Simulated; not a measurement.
# How many bands does the GW gap of WSi2N4/WSi2N4 (MoSi2N4 type bilayer) need?

Aim: see how the G0W0 gap of WSi2N4/WSi2N4 (MoSi2N4 type bilayer) on PBEsol moves with empty bands and screening cutoff, and what each rung costs.

Main program and level: unnamed code; G0W0 on PBEsol, plane waves, PAW; PAW set soft_1.

### Step 1. The structure

The cell holds 14 atoms: 2 W, 8 N and 4 Si. Its edges and angles: a = 2.882 Å, b = 2.882 Å, c = 57.600 Å, α = 90.0°, β = 90.0°, γ = 120.0°. It derives from N4Si2W1. Regions: layer 1 (WSi2N4), 7 atoms (1 W, 4 N and 2 Si); layer 2 (WSi2N4), 7 atoms (1 W, 4 N and 2 Si). Vacuum lies along c.

Structure file:

```xyz
14
Lattice="2.8823 0.0000 0.0000 -1.4412 2.4961 0.0000 0.0000 0.0000 57.6000" Properties=species:S:1:pos:R:3
W     0.0000    0.0000   23.6930
N     0.0000    1.6641   24.9350
N     0.0000    1.6641   22.4502
Si    0.0000    1.6641   26.6688
Si    0.0000    1.6641   20.7152
N     1.4412    0.8320   27.1732
N     1.4412    0.8320   20.2070
W     0.0000    1.6641   33.9070
N     0.0000    0.0000   35.1498
N     0.0000    0.0000   32.6650
Si    0.0000    0.0000   36.8848
Si    0.0000    0.0000   30.9312
N     1.4412    0.8320   37.3930
N     1.4412    0.8320   30.4268
```

The structure was relaxed with PBEsol-D3(BJ). The runs that relaxed it are not among those shown. Spin-orbit coupling is left out unless a step names it. The Coulomb interaction is cut off across the vacuum.

### Step 2. 247 empty bands, screening to 41 eV

Now the one-shot GW correction: screening in the RPA, then the self-energy of the levels asked for. This step takes PAW set soft_1 files.

The input, input.yaml:

```yaml
crystal:
  lattice:
    - [2.8823017228, 0.0, 0.0]
    - [-1.4411508614, 2.4961465133, 0.0]
    - [0.0, 0.0, 57.6]
  atoms:
    - { symbol: W, position: [0.0, 0.0, 0.4113375034] }
    - { symbol: "N", position: [0.3333333333, 0.6666666667, 0.4328991526] }
    - { symbol: "N", position: [0.3333333333, 0.6666666667, 0.3897601813] }
    - { symbol: Si, position: [0.3333333333, 0.6666666667, 0.4630005138] }
    - { symbol: Si, position: [0.3333333333, 0.6666666667, 0.3596381681] }
    - { symbol: "N", position: [0.6666666667, 0.3333333333, 0.4717574588] }
    - { symbol: "N", position: [0.6666666667, 0.3333333333, 0.3508165489] }
    - { symbol: W, position: [0.3333333333, 0.6666666667, 0.5886624966] }
    - { symbol: "N", position: [0.0, 0.0, 0.6102398187] }
    - { symbol: "N", position: [0.0, 0.0, 0.5671008474] }
    - { symbol: Si, position: [0.0, 0.0, 0.6403618319] }
    - { symbol: Si, position: [0.0, 0.0, 0.5369994862] }
    - { symbol: "N", position: [0.6666666667, 0.3333333333, 0.6491834511] }
    - { symbol: "N", position: [0.6666666667, 0.3333333333, 0.5282425412] }
  periodic: [true, true, false]
kpoints:
  mp_grid: { grid: [9, 9, 1] }
hamiltonian:
  xc: pbesol
  pseudopotentials: { kind: paw, paw: { folder: soft_1 }, xc_functional: pbe }
scf:
  occupations: { method: fixed }
gw:
  n_empty_bands: 247
  ecut_chi: 41
  qp_bands: [v4, c4]
  qp_kpoints: band_edges
  screening: { model: contour_deformation }
```

On the command line:

```bash
dft run input.yaml --threads 3 --pin off --max-ram 92160MiB --backend cuda --events-out ev --progress --plain --runs-dir out --devices 1 --max-vram 13GiB
```

Numbers of over 12 decimals in the logs are rounded to 6 here.

The program printed:

```text
GPUs: using 1 of 1 available (devices: 1).
Engine: dft, x86_64-unknown-linux-gnu
Pseudopotentials: kind: paw
Pseudopotential: W, paw, valence charge 14, recommended cutoff 420 eV (normal), soft_1/W.paw
Pseudopotential: N, paw, valence charge 5, recommended cutoff 420 eV (normal), soft_1/N.paw
Pseudopotential: Si, paw, valence charge 4, recommended cutoff 420 eV (normal), soft_1/Si.paw
Functional definition: PBEsol
  exchange = pbesol_x
  correlation = pbesol_c
device memory: the entry about to start is reckoned to put 4.6 GiB on a device that reports 47.7 GiB free (of which the cap on the GPU budget leaves the run 13.0 GiB)
GPU FFT provider: cuFFT
GPU libraries: cuBLAS 13.8.2, cuFFT 12.4.0, cuSOLVER 12.3.4
Crystal: 14 atoms, lattice volume = 414.412 Å³
Basis set: ecut = 420 eV, 8101 PW (Γ)
Bands: 56, of which v1, the nominal top of the filled ones, is band 42 counted from 1 (41 counted from 0)
Symmetry: 12 space group operations
Space group: P-3m1 (ITA 164), of the structure as read, at distance tolerance 7.5e-5 Å
k-points: 12 of 81
Non-local potential: W, projectors of the file, l = 0: 3, l = 1: 2, l = 2: 2, l = 3: 1
Non-local potential: N, projectors of the file, l = 0: 2, l = 1: 2, l = 2: 1
Non-local potential: Si, projectors of the file, l = 0: 2, l = 1: 2, l = 2: 1
PAW form: soft (Blöchl's): semilocal exchange-correlation on the pseudo side does not see the compensation charge
PAW frozen core: W, regenerated for the run's functional, and the local potential with it (the file was generated under x = pbe(κ = 0.804, μ = 0.219515), c = pbe(β = 0.066725))
PAW frozen core: N, regenerated for the run's functional, and the local potential with it (the file was generated under x = pbe(κ = 0.804, μ = 0.219515), c = pbe(β = 0.066725))
PAW frozen core: Si, regenerated for the run's functional, and the local potential with it (the file was generated under x = pbe(κ = 0.804, μ = 0.219515), c = pbe(β = 0.066725))
PAW one-centre angular grid: W, 590 points (default); XC on 64 Gauss nodes
PAW one-centre angular grid: N, 110 points (default); XC on 64 Gauss nodes
PAW one-centre angular grid: Si, 110 points (default); XC on 64 Gauss nodes
Initial density: superposition of atomic densities (neutral atoms: chi_scale 0, normalization atom)
Initial wavefunctions: pseudopotential atomic-orbital guess
GPU buffer pool allocated for 160000 grid points (all kernels)
GPU transforms: local potential and band sums: pruned to the plane-wave sphere, on 20×20×400
Functional: x = pbesol(κ = 0.804, μ = 0.123457), c = pbesol(β = 0.046)
SCF iter   1: F=—  HF=-26058.086849 eV  |F-HF|=—  |Δ(HF+E_count)|=         —  Δρ=1.03e-1  dr2=4.74e1  ethr=3.10e-3  ⟨swp⟩=7.8  Hψ=3978  notcnv=0  defer=136
preconditioner: auto → Resta (q_TF=auto, 2.091 Å⁻¹)  ε∞=2.2  [insulator: Δε(μ)=2.389 eV  Ē_g=13.852 eV  n_scr=38 (ndim 8)  ℏωp=15.0 eV  f_vac=0.639  ε∞_Penn≈2.2  vacuum switching on, ρ_ref=1.4e-2 e/Å³]
SCF iter   2: F=—  HF=-26045.647860 eV  |F-HF|=—  |Δ(HF+E_count)|=    1.24e1  Δρ=4.27e-2  dr2=8.02e0  ethr=3.10e-3  ⟨swp⟩=5.8  Hψ=2700  notcnv=0  defer=127
SCF iter   3: F=—  HF=-26044.297575 eV  |F-HF|=—  |Δ(HF+E_count)|=    1.35e0  Δρ=1.81e-2  dr2=1.00e0  ethr=3.10e-3  ⟨swp⟩=4.4  Hψ=1568  notcnv=0  defer=140
SCF iter   4: F=—  HF=-26044.116879 eV  |F-HF|=—  |Δ(HF+E_count)|=   1.81e-1  Δρ=7.77e-3  dr2=1.53e-1  ethr=1.20e-3  ⟨swp⟩=3.2  Hψ=1148  notcnv=0  defer=130
SCF iter   5: F=—  HF=-26044.107898 eV  |F-HF|=—  |Δ(HF+E_count)|=   8.98e-3  Δρ=1.18e-3  dr2=1.29e-2  ethr=1.82e-4  ⟨swp⟩=2.9  Hψ=1202  notcnv=0  defer=141
SCF iter   6: F=—  HF=-26044.106793 eV  |F-HF|=—  |Δ(HF+E_count)|=   1.11e-3  Δρ=5.64e-4  dr2=2.41e-3  ethr=1.54e-5  ⟨swp⟩=5.7  Hψ=1495  notcnv=0  defer=142
SCF iter   7: F=—  HF=-26044.107012 eV  |F-HF|=—  |Δ(HF+E_count)|=   2.19e-4  Δρ=3.28e-4  dr2=1.87e-3  ethr=2.87e-6  ⟨swp⟩=3.8  Hψ=1386  notcnv=0  defer=142
SCF iter   8: F=—  HF=-26044.106879 eV  |F-HF|=—  |Δ(HF+E_count)|=   1.33e-4  Δρ=1.50e-4  dr2=2.24e-4  ethr=2.22e-6  ⟨swp⟩=2.8  Hψ=903  notcnv=0  defer=142
SCF iter   9: F=—  HF=-26044.106879 eV  |F-HF|=—  |Δ(HF+E_count)|=   8.46e-7  Δρ=3.71e-5  dr2=4.44e-6  ethr=2.67e-7  ⟨swp⟩=3.4  Hψ=1368  notcnv=0  defer=139
SCF iter  10: F=—  HF=-26044.106886 eV  |F-HF|=—  |Δ(HF+E_count)|=   6.14e-6  Δρ=1.18e-5  dr2=7.69e-7  ethr=5.28e-9  ⟨swp⟩=3.4  Hψ=1582  notcnv=0  defer=139
SCF iter  11: F=-26044.106886 eV  HF=-26044.106886 eV  |F-HF|=1.54e-8  |Δ(HF+E_count)|=   3.02e-7  Δρ=3.46e-6  dr2=7.63e-8  ethr=1.19e-10  ⟨swp⟩=25.3  Hψ=6217  notcnv=0
SCF 1 converged in 11 iterations: F = -26044.106886 eV  dr2 = 7.63e-8
  greatest PAW one-centre occupation: 0.999 electrons in one spin orbital (limit 2), on the W atom at site 7 (counted from 0), in its partial waves of l = 0
device memory: the entry about to start is reckoned to put 5.5 GiB (of the 5.7 GiB reckoned in all, the device holds 0.1 GiB already) on a device that reports 54.8 GiB free (of which the cap on the GPU budget leaves the run 12.9 GiB)
NSCF: frozen V_eff on 12 k-points
the band table was solved once the SCF had ended and its energy, with any forces and stress, was formed, with the checks that follow a solve (4556 applications of the Hamiltonian). They found nothing against the state; the energy, forces and stress were not computed again (output.eigenvalues in the input reference)
device memory: the entry about to start is reckoned to put 5.2 GiB on a device that reports 53.1 GiB free (of which the cap on the GPU budget leaves the run 13.0 GiB)
NSCF: frozen V_eff on 12 k-points
G₀W₀ screening: q 1/12
[... further progress lines ...]
device memory: the entry about to start is reckoned to put 1.4 GiB on a device that reports 38.9 GiB free (of which the cap on the GPU budget leaves the run 13.0 GiB)
NSCF: frozen V_eff on 1 k-points
SCF converged after 11 iterations
Free energy (F): -26044.106886 eV
Harris-Foulkes:  -26044.106886 eV  (|F-HF|=1.54e-8)
Internal energy: -26044.106886 eV  (E = F + TS)
E sigma→0 (E₀):  -26044.106886 eV
Fermi energy:    -5.140580 eV
--- Per-component energies (eV) ---
  E_band       = -1730.952153
  E_kinetic    = 2076.782833
  E_local      = -711969.606420  (includes V_loc(G=0)·N_el)
  E_nonlocal   = 320.517093
  E_hartree    = 354804.693787
  E_xc         = -1237.734553
  E_vxc        = -1267.845959  (∫ρ·V_xc dr)
  E_paw        = -19881.959650  (= ΣΔE_a)
  E_vpaw       = -500.256214  (= ΣTr[D̂ρ^β])
  E_aug_tail   = 0.007234  (compensation charges beyond the density's cutoff)
  E_ewald      = 349842.398041
  E_core_change = 0.794749  (= ΣΔE_core)
  E_smearing   = -0.000000  (= −TS)
  E_closure    = -0.000000  (closes the sum)
  Σ components = -26044.106886   (vs F -26044.106886, Δ=0.00e0)
--- Band table (eV; the first three rows and the last of 12) ---
  k-point 0: bands = [... 38 lower, -8.0370, -7.6761, -5.2125, -5.1406, -2.2194, -2.2194, -2.2193, -2.2193, ... 10 higher]
  k-point 1: bands = [... 38 lower, -7.7732, -7.5678, -5.4901, -5.4604, -2.4612, -2.3781, -2.2165, -2.2161, ... 10 higher]
  k-point 2: bands = [... 38 lower, -7.9017, -7.6516, -6.3022, -6.2922, -2.2887, -2.2094, -2.1174, -2.1166, ... 10 higher]
  k-point 11: bands = [... 38 lower, -7.8307, -7.6054, -5.5413, -5.5131, -3.0864, -3.0864, -0.4147, -0.4147, ... 10 higher]
  ° read free of the cell's end (the report's vacuum.weakly_bound_levels)
--- G₀W₀: contour deformation, 6 samples at zero and on the imaginary axis and 2 off it, 81 q-points, 247 empty bands' worth ---
  eigenvalues of the whole cell's RPA ε∞ on this k-mesh (on a slab, of 1 + 4πα/V) = 1.2641, 3.5080, 3.5080; static W/v taken at q = 0 is 0.414295
  bands read: the sum over 289 bands ends inside a degenerate multiplet in 1 slot, whose members it reads at an even weight; the widest, k=0: bands 289 to 290 (counted from 1) at 1/2 each
  gw.qp_kpoints: band_edges: 9 of 12 stored k-points solved, in 1 pass; an edge of the gap read off the rows below is read off those points alone
    valence top: of the k-points left out ik 7 came nearest to being solved in a further pass, in band 42 (counted from 1, as in the quasiparticle table): it holds the edge there only if its correction is more favourable than any solved in that band by at least 1.291 eV; those differ by 0.262 eV
    conduction bottom: of the k-points left out ik 6 came nearest to being solved in a further pass, in band 43 (counted from 1, as in the quasiparticle table): it holds the edge there only if its correction is more favourable than any solved in that band by at least 0.771 eV; those differ by 0.240 eV
    ik  band        ε_KS         Σx   Σc(E_QP)       V_xc       Z   E_QP_lin       E_QP  E_QP is
     0    39     -8.0370   -21.1694     3.7537   -17.1997  0.7765    -8.2538    -8.2530  root
     0    40     -7.6761   -21.5275     3.7695   -17.5976  0.7787    -7.8368    -7.8364  root
     0    41     -5.2125   -20.5922     1.3725   -19.5709  0.7888    -4.8624    -4.8613  root
     0    42     -5.1406   -20.7548     1.4225   -19.6988  0.7890    -4.7753    -4.7741  root
     0    43     -2.2194   -15.1965    -3.4361   -19.9934  0.7828    -0.8248    -0.8586  root
     0    44     -2.2194   -15.1965    -3.4361   -19.9934  0.7828    -0.8248    -0.8586  root
     0    45     -2.2194   -15.1965    -3.4361   -19.9934  0.7828    -0.8248    -0.8586  root
     0    46     -2.2194   -15.1965    -3.4361   -19.9934  0.7828    -0.8248    -0.8586  root
     1    39     -7.7732   -21.8196     3.7421   -18.0416  0.7772    -7.8092    -7.8092  root
     1    40     -7.5678   -21.8322     3.7835   -17.9631  0.7792    -7.6535    -7.6534  root
     1    41     -5.4901   -20.7586     1.6202   -19.4700  0.7862    -5.1597    -5.1586  root
     1    42     -5.4604   -20.7967     1.6358   -19.4966  0.7864    -5.1258    -5.1247  root
     1    43     -2.4612   -14.0250    -3.5095   -18.7916  0.7924    -1.1785    -1.2041  root
     1    44     -2.3781   -14.3565    -3.4839   -19.1332  0.7899    -1.0570    -1.0853  root
     1    45     -2.2165   -15.3154    -3.4771   -20.1483  0.7831    -0.8272    -0.8606  root
     1    46     -2.2161   -15.3164    -3.4770   -20.1495  0.7831    -0.8266    -0.8601  root
     2    39     -7.9017   -21.4809     3.7947   -17.5359  0.7752    -8.0524    -8.0521  root
     2    40     -7.6516   -21.6763     3.7840   -17.7502  0.7773    -7.7940    -7.7937  root
     2    41     -6.3022   -20.3674     1.8740   -18.7449  0.7805    -6.0514    -6.0506  root
     2    42     -6.2922   -20.3930     1.8836   -18.7615  0.7806    -6.0409    -6.0401  root
     2    43     -2.2887   -14.1066    -3.5854   -18.9499  0.7912    -1.0038    -1.0308  root
     2    44     -2.2094   -14.3767    -3.5660   -19.2315  0.7890    -0.8911    -0.9207  root
     2    45     -2.1174   -15.6425    -3.6592   -20.6509  0.7833    -0.7343    -0.7682  root
     2    46     -2.1166   -15.6451    -3.6591   -20.6537  0.7832    -0.7332    -0.7672  root
[...]
11    39     -7.8307   -21.1748     3.6985   -17.1052  0.7735    -8.2040    -8.2017  root
    11    40     -7.6054   -21.3430     3.6646   -17.3987  0.7778    -7.8861    -7.8850  root
    11    41     -5.5413   -20.7021     1.4540   -19.6599  0.7894    -5.1310    -5.1295  root
    11    42     -5.5131   -20.7929     1.5010   -19.7051  0.7893    -5.1014    -5.0998  root
    11    43     -3.0864   -16.7192    -2.9478   -20.9084  0.7906    -1.8232    -1.8449  root
    11    44     -3.0864   -16.7192    -2.9478   -20.9084  0.7906    -1.8232    -1.8449  root
    11    45     -0.4147   -14.0498    -4.6123   -19.9508  0.7714     0.9210     0.8739  root
    11    46     -0.4147   -14.0498    -4.6123   -19.9508  0.7714     0.9210     0.8739  root
```

It took 70 s on 1 × NVIDIA H100 80GB HBM3 (shared by 6 runs) with 3 threads of AMD EPYC 7R13 (Zen 3), shared host; peak memory 1.9 GiB; 2 min of CPU time.

In the SCF lines HF is the Harris–Foulkes energy and dr2 the Hartree energy of the density residual, in eV; the loop may stop once dr2 is under the threshold and the program's other checks hold. Hψ counts applications of the Hamiltonian.

Numbers from this step:

```yaml
bands_summed: 289
plane_waves_in_the_screening_matrix: 295
q_points_in_the_mesh: 81
g0w0_gap_on_the_mesh: 2.929 eV
k_of_the_valence_top: 0, 0, 0
k_of_the_conduction_bottom: 0.3333, 0.3333, 0
starting_gap_on_the_mesh: 2.054 eV
z_at_the_valence_top: 0.7890
z_at_the_conduction_bottom: 0.7906
least_direct_g0w0_gap_on_the_computed_points: 3.255 eV
```

The gap on the mesh goes from 2.05 eV to 2.93 eV, a correction of +0.87 eV. Between the two edge states, bare exchange in place of the xc potential would open the gap by 5.25 eV, and correlation takes back 4.37 eV.

### Step 3. 611 empty bands, screening to 75 eV

Bands and screening cutoff are moved together, since each hides the error of the other.

Changes to input.yaml since step 2:

```diff
@@ -28,5 +28,6 @@
   occupations: { method: fixed }
+  convergence: { dr2_threshold: 1.0e-10 }
 gw:
-  n_empty_bands: 247
-  ecut_chi: 41
+  n_empty_bands: 611
+  ecut_chi: 75.0
   qp_bands: [v4, c4]
```

The program printed:

```text
GPUs: using 1 of 1 available (devices: 1).
[...]
GPU FFT provider: cuFFT
GPU libraries: cuBLAS 13.8.2, cuFFT 12.4.0, cuSOLVER 12.3.4
Crystal: 14 atoms, lattice volume = 414.412 Å³
Basis set: ecut = 420 eV, 8101 PW (Γ)
Bands: 56, of which v1, the nominal top of the filled ones, is band 42 counted from 1 (41 counted from 0)
[... 1 set-up line left out ...]
[...]
k-points: 12 of 81
[...]
GPU buffer pool allocated for 160000 grid points (all kernels)
[...]
SCF iter   1: F=—  HF=-26058.086849 eV  |F-HF|=—  |Δ(HF+E_count)|=         —  Δρ=1.03e-1  dr2=4.74e1  ethr=3.10e-3  ⟨swp⟩=7.8  Hψ=3978  notcnv=0  defer=136
[...]
SCF iter  14: F=-26044.106886 eV  HF=-26044.106886 eV  |F-HF|=2.87e-10  |Δ(HF+E_count)|=  7.82e-10  Δρ=1.32e-7  dr2=8.53e-11  ethr=1.00e-12  ⟨swp⟩=25.8  Hψ=6464  notcnv=0
SCF 1 converged in 14 iterations: F = -26044.106886 eV  dr2 = 8.53e-11
[...]
NSCF: frozen V_eff on 12 k-points
[...]
G₀W₀ screening: q 1/12
[... further progress lines ...]
[...]
SCF converged after 14 iterations
Free energy (F): -26044.106886 eV
[...]
Internal energy: -26044.106886 eV  (E = F + TS)
E sigma→0 (E₀):  -26044.106886 eV
Fermi energy:    -5.140444 eV
[...]
--- Band table (eV; the first three rows and the last of 12) ---
  k-point 0: bands = [... 38 lower, -8.0368, -7.6760, -5.2123, -5.1404, -2.2193, -2.2193, -2.2192, -2.2192, ... 10 higher]
  k-point 1: bands = [... 38 lower, -7.7731, -7.5677, -5.4900, -5.4602, -2.4611, -2.3779, -2.2164, -2.2159, ... 10 higher]
  k-point 2: bands = [... 38 lower, -7.9015, -7.6515, -6.3020, -6.2920, -2.2886, -2.2093, -2.1173, -2.1165, ... 10 higher]
  k-point 11: bands = [... 38 lower, -7.8305, -7.6053, -5.5412, -5.5129, -3.0862, -3.0862, -0.4146, -0.4146, ... 10 higher]
  ° read free of the cell's end (the report's vacuum.weakly_bound_levels)
[...]
0    39     -8.0368   -21.1694     3.5152   -17.1997  0.7694    -8.4949    -8.4914  root
     0    40     -7.6760   -21.5274     3.5143   -17.5976  0.7711    -8.0941    -8.0915  root
     0    41     -5.2123   -20.5922     1.0482   -19.5709  0.7813    -5.1854    -5.1854  root
     0    42     -5.1404   -20.7548     1.0926   -19.6987  0.7813    -5.1039    -5.1038  root
     0    43     -2.2192   -15.1966    -3.7943   -19.9934  0.7748    -1.2005    -1.2167  root
     0    44     -2.2192   -15.1966    -3.7943   -19.9934  0.7748    -1.2005    -1.2167  root
     0    45     -2.2192   -15.1966    -3.7943   -19.9934  0.7748    -1.2005    -1.2167  root
     0    46     -2.2192   -15.1966    -3.7943   -19.9934  0.7748    -1.2005    -1.2167  root
[...]
11    43     -3.0862   -16.7192    -3.3206   -20.9084  0.7832    -2.2083    -2.2176  root
    11    44     -3.0862   -16.7192    -3.3206   -20.9084  0.7832    -2.2083    -2.2176  root
    11    45     -0.4146   -14.0496    -4.9320   -19.9505  0.7656     0.5789     0.5543  root
    11    46     -0.4146   -14.0496    -4.9320   -19.9505  0.7656     0.5789     0.5543  root
```

It took 3.6 min on 1 × NVIDIA H100 80GB HBM3 (shared by 6 runs) with 3 threads; peak memory 3.2 GiB.

Numbers from this step:

```yaml
bands_summed: 653
plane_waves_in_the_screening_matrix: 573
q_points_in_the_mesh: 81
g0w0_gap_on_the_mesh: 2.886 eV
k_of_the_valence_top: 0, 0, 0
k_of_the_conduction_bottom: 0.3333, 0.3333, 0
starting_gap_on_the_mesh: 2.054 eV
z_at_the_valence_top: 0.7813
z_at_the_conduction_bottom: 0.7832
least_direct_g0w0_gap_on_the_computed_points: 3.239 eV
```

Against the run with 9×9×1 mesh, 247 empty bands, screening to 41 eV, PAW set soft_1 files, the gap moves by −0.04 eV.

### Step 4. Side by side

Times are wall times on 1 × NVIDIA H100 80GB HBM3 (shared by 6 runs) with 3 threads of AMD EPYC 7R13 (Zen 3), shared host, good to a factor of about two.

| mesh | files | frequency | bands summed | cutoff (eV) | start (eV) | G0W0 (eV) | time | host memory (GiB) |
| --- | --- | --- | --- | --- | --- | --- | --- | --- |
| 9×9×1 | PAW set soft_1 | contour deformation | 289 | 41 | 2.054 | 2.929 | 70 s | 1.9 |
| 9×9×1 | PAW set soft_1 | contour deformation | 653 | 75 | 2.054 | 2.886 | 3.6 min | 3.2 |

The parts of the quasiparticle energy at the two band edges (eV; QP = start + Σx + Σc − Vxc):

| run | edge | start | Σx | Σc | Vxc | Z | QP |
| --- | --- | --- | --- | --- | --- | --- | --- |
| 289 bands | valence top | -5.14 | -20.75 | 1.42 | -19.70 | 0.79 | -4.77 |
| 289 bands | conduction bottom | -3.09 | -16.72 | -2.95 | -20.91 | 0.79 | -1.84 |
| 653 bands | valence top | -5.14 | -20.75 | 1.09 | -19.70 | 0.78 | -5.10 |
| 653 bands | conduction bottom | -3.09 | -16.72 | -3.32 | -20.91 | 0.78 | -2.22 |

### Step 5. Results

- 289 bands, 41 eV: 2.929 eV
- 653 bands, 75 eV: 2.886 eV
- estimated limit in bands and cutoff: 2.85 eV
- mesh and start: 9×9×1, PBEsol

What this shows: A line in one over the bands through the two rungs gives 2.85 eV, −0.03 eV from the top rung; with two points alone it is an unchecked estimate. The rungs stand 0.08 eV (289 bands) and 0.03 eV (653 bands) from it. From 289 to 653 bands the gap moves by −0.04 eV while the time grows 3.1-fold. Σc changes by −0.33 eV at the valence top and −0.37 eV at the conduction bottom, so the levels themselves move more than the gap between them. The mesh in the plane is coarse for a sheet; gap and any exciton binding can still move on denser ones. The many-body steps are scalar-relativistic: spin-orbit coupling is not in them.

[Paths, hosts, dates, memory and timing lines, banners, echoed tables and standing remarks are left out of the program output.]

[Logs are printed without paths, hosts, clocks, repeated set-up lines and the standing remarks that a program may print on its own settings, such as how far it seeks lower states.]

[Runs of the session that timed out or met a known fault of the program may be left out.]

[Cells called generated may have been cut or substituted from an entry of the Crystallography Open Database or the Materials Project.]

[Hosts, paths, dates, database ids (printed as entryN), source tags and the programs' standing remarks are cut or masked in the printed files.]
